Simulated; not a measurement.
Someone proposes this structure and relaxes it. C3Ti3, start arrangement: ladder, atoms in the order Ti-C-Ti-C-Ti-C.

```xyz
6

Ti    -1.1524    -2.3049     0.0000
C      1.1524    -2.3049     0.0000
Ti     1.1524     0.0000     0.0000
C     -1.1524     0.0000     0.0000
Ti    -1.1524     2.3049     0.0000
C      1.1524     2.3049     0.0000
```
Charge 0, spin multiplicity 1.

### Question
What does the optimisation end at, by PBE0-D3(BJ)/def2-TZVP, restricted as run?

### Answer
After 8 energy evaluations the energy has fallen by 824.6 kJ/mol and the network of the start is kept, and the end is planar, 9 bonds (2 C with 2 neighbours, 1 C with 3 neighbours, 2 Ti with 3 neighbours, 1 Ti with 5 neighbours). The end point (C2v): first-order saddle, 136i cm⁻¹. The lowest imaginary mode moves mainly C4, C2, C6. The symmetry of the start probably held the run here.
Pushed off the saddle, the structure relaxes by a further 33.17 kJ/mol and now the atoms rearrange to a network that is three-dimensional, 10 bonds (2 C with 2 neighbours, 1 C with 3 neighbours, 2 Ti with 4 neighbours, 1 Ti with 5 neighbours). Newly counted as bonds: Ti1–Ti5 (3.86 → 3.42 Å). The end point (Cs): minimum.

Final geometry:
```xyz
6

Ti    -0.9026    -1.7089     0.2295
C      0.8325    -1.7143     0.3811
Ti     1.0604     0.0000    -0.4729
C     -0.9203     0.0000    -0.6431
Ti    -0.9026     1.7089     0.2295
C      0.8325     1.7143     0.3811
```

Another start of this set ends 30.07 kJ/mol lower at this level (three-dimensional, 12 bonds (2 C with 3 neighbours, 1 C with 5 neighbours, 2 Ti with 4 neighbours, 1 Ti with 5 neighbours); Cs). The multiplicity was held at 1; other spin states were not compared, and one may lie lower. Bonds are judged by distance (1.2 times the sum of covalent radii, 1.32 for bridging hydrogen, 1.5 where pieces are held stiffly; atoms across a flat four-ring of two O, N, S or halogen bridges, and doubly bridged s-block atoms, are not joined).
